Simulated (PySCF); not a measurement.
Gas-phase reaction: Si₂H₅ + 3 SiCl₂ + 2 Cl₂ → 5 SiHCl₂

Energies from PySCF, thermal terms from the rigid-rotor harmonic-oscillator model, ideal gas at 1 bar. † marks an energy on the PBE0/def2-TZVP geometry and frequencies; other levels use their own. CCSD(T) freezes the core. Open shells (unrestricted): Si₂H₅ (multiplicity 2), SiHCl₂ (multiplicity 2); the rest are closed-shell singlets. Si₂H₅, SiHCl₂: computed as isolated molecules; such fragments, hydroxides, amides, oligomers or adducts are transient or little studied in the gas. CCSD(T) isn't extrapolated to the basis-set limit; its ΔH°(298 K) is -464.5 kJ in def2-SVP and -471.0 kJ in def2-TZVPP. The harmonic model lacks anharmonicity and excited electronic states, which grow with temperature; levels with a mode under 35 cm⁻¹ are left out. Internal rotation in Si₂H₅ is treated as a harmonic vibration of one conformer, which makes the entropy rough.

ΔH° and ΔS° at 298 K: BLYP/def2-TZVP† -405 kJ, -100 J/K; CCSD(T)/def2-SVP† -464 kJ, -100 J/K; CCSD(T)/def2-TZVPP† -471 kJ, -100 J/K; M06-2X/def2-TZVP† -501 kJ, -100 J/K; PBE/def2-SVP -461 kJ, -101 J/K.

With the heat capacities included, give log10 K (1 bar) at 800, 1000, 1200, 1600, 1800 K from BLYP/def2-TZVP†, CCSD(T)/def2-SVP†, CCSD(T)/def2-TZVPP†, M06-2X/def2-TZVP†, PBE/def2-SVP.


```csv
T (K),BLYP/def2-TZVP†,CCSD(T)/def2-SVP†,CCSD(T)/def2-TZVPP†,M06-2X/def2-TZVP†,PBE/def2-SVP
800,21.2,25.1,25.5,27.5,24.8
1000,15.9,19.0,19.4,20.9,18.8
1200,12.4,15.0,15.3,16.6,14.8
1600,8.1,10.0,10.2,11.2,9.9
1800,6.6,8.3,8.5,9.4,8.2
```
